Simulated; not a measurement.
Input and output of a self-consistent single point for the (110) slab of InN (cut from a parent of space group no. 216; 12 atoms in the cell) (unnamed code).

Level of theory: LDA (PW92), default PAW files made with PBE (plane waves; the unnamed code).

```yaml
crystal:
  lattice:
    - [4.95510, 0.00000, 0.00000]
    - [0.00000, 3.50379, 0.00000]
    - [0.00000, 0.00000, 22.75949]
  atoms:
    - { symbol: In, position: [0.00000, 0.75000, 0.38454] }
    - { symbol: In, position: [0.50000, 0.25000, 0.30756] }
    - { symbol: In, position: [0.00000, 0.75000, 0.53849] }
    - { symbol: In, position: [0.50000, 0.25000, 0.46151] }
    - { symbol: In, position: [0.00000, 0.75000, 0.69244] }
    - { symbol: In, position: [0.50000, 0.25000, 0.61546] }
    - { symbol: N, position: [0.25000, 0.75000, 0.30756] }
    - { symbol: N, position: [0.75000, 0.25000, 0.38454] }
    - { symbol: N, position: [0.25000, 0.75000, 0.46151] }
    - { symbol: N, position: [0.75000, 0.25000, 0.53849] }
    - { symbol: N, position: [0.25000, 0.75000, 0.61546] }
    - { symbol: N, position: [0.75000, 0.25000, 0.69244] }
```

Reference input (self-consistent single point, DFT, LDA (PW92), plane waves, default PAW files made with PBE): basis.ecutwfc = 420 eV; kpoints.mp_grid.grid = 3 4 1; hamiltonian.xc = lda; hamiltonian.pseudopotentials = {kind: paw} (the program's default PAW files); scf.occupations.method = fermi_dirac; scf.occupations.width = 0.02 eV. This run's input differs from it in these lines:

Input for the unnamed code:
```diff
@@ -20,3 +20,3 @@
 basis:
-  ecutwfc: 420.0 eV
+  ecutwfc: 295.0 eV
 kpoints:
```

The program printed (abridged):

```
SCF iter   1: F=—  HF=-34979.532532 eV  |F-HF|=—  |Δ(HF+E_count)|=         —  Δρ=1.64e-2  dr2=9.57e-1  ethr=1.77e-3  ⟨swp⟩=7.2  Hψ=1692  notcnv=0  defer=8
all-band conjugate gradients solve this SCF's bands
preconditioner: auto → LDOS
SCF iter   2: F=—  HF=-34979.636750 eV  |F-HF|=—  |Δ(HF+E_count)|=   1.04e-1  Δρ=1.87e-2  dr2=1.42e0  ethr=8.87e-4  ⟨swp⟩=3.0  Hψ=857  notcnv=0  defer=33
   [... lines left out ...]
SCF iter   6: F=—  HF=-34979.281320 eV  |F-HF|=—  |Δ(HF+E_count)|=   3.78e-6  Δρ=7.60e-5  dr2=1.91e-5  ethr=4.20e-7  ⟨swp⟩=2.2  Hψ=671  notcnv=0  defer=33
SCF iter   7: F=—  HF=-34979.281242 eV  |F-HF|=—  |Δ(HF+E_count)|=   7.80e-5  Δρ=2.73e-5  dr2=3.81e-6  ethr=1.77e-8  ⟨swp⟩=2.0  Hψ=547  notcnv=0  defer=33
SCF iter   8: F=—  HF=-34979.281242 eV  |F-HF|=—  |Δ(HF+E_count)|=   4.01e-7  Δρ=1.67e-5  dr2=1.55e-6  ethr=3.53e-9  ⟨swp⟩=2.0  Hψ=478  notcnv=0  defer=33
SCF iter   9: F=-34979.281242 eV  HF=-34979.281242 eV  |F-HF|=1.14e-8  |Δ(HF+E_count)|=   1.34e-7  Δρ=4.53e-6  dr2=8.28e-8  ethr=9.26e-11  ⟨swp⟩=14.3  Hψ=1986  notcnv=0
SCF 1 converged in 9 iterations: F = -34979.281242 eV  dr2 = 8.28e-8
Free energy (F): -34979.281242 eV
Internal energy: -34979.280904 eV  (E = F + TS)
E sigma→0 (E₀):  -34979.281073 eV
Entropy (-TS):   -0.000339 eV (-0.028 meV/atom)
Fermi energy:    1.682197 eV
--- Forces (eV/Å), atoms counted from 1 ---
  atom   1  In     0.28925890     0.00000000    -0.35616824
  atom   2  In    -1.75933465     0.00000000     0.98579474
  atom   3  In    -0.13458788     0.00000000    -0.05392904
  atom   4  In    -0.13458788     0.00000000     0.05392904
  atom   5  In    -1.75933465     0.00000000    -0.98579474
  atom   6  In     0.28925890     0.00000000     0.35616824
  atom   7  N      1.15983677     0.00000000    -0.28422836
  atom   8  N      0.39353904     0.00000000    -0.32107241
   [... lines left out ...]
  atom  12  N      1.15983677     0.00000000     0.28422836
--- Stress (GPa, compression-positive) ---
       -3.073356       0.000000       0.000000
        0.000000      -2.232168       0.000000
        0.000000       0.000000      -1.195585
  P = ⅓ Tr σ = -2.1670 GPa (-21.670 kbar)
  The stress holds the Pulay correction. Without it, at fixed plane waves, as pw.x and ABINIT print it: P = -8.9096 GPa
```

The run converged in 9 iterations. Against the reference run the free energy rises by 222 meV/atom, the largest force hardly changes (2.009 to 2.017 eV/Å) and the gap on the mesh hardly changes (0.200 to 0.195 eV).

The starting cell has typed, rounded lattice constants, without a prior relaxation at this level. The slab is cut from that crystal, and its faces are unrelaxed. Its lattice was rescaled by up to half a per cent. Spin polarisation is off, though cut faces can carry moments; a gap of a slab can lie between surface states. Forces in this geometry exceed 1 eV/Å. The cutoff lies below the one recommended for these files.
